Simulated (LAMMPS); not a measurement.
Simulation of a symmetric tilt boundary about [001] in SiC (zinc blende), boundary plane (410).

Level of theory: classical MD, pair style gw, file SiC.gw, run in LAMMPS.

Σ17, energy 1.40 J/m² at 0 K; heated in steps, 60 ps sampled at each, free outer surfaces; steps at which the grains lost their order are left out.

| T (K) | disordered width (Å) | disordered share in the grains |
|---|---|---|
| 1450 | 3.9 | 0.02 |
| 2030 | 4.0 | 0.12 |
| 2320 | … | 0.20 |
| 2610 | … | 0.27 |

Task: Complete the blanks.

Result: 
- 2610, disordered width (Å): 4.5
- 2320, disordered width (Å): 4.3
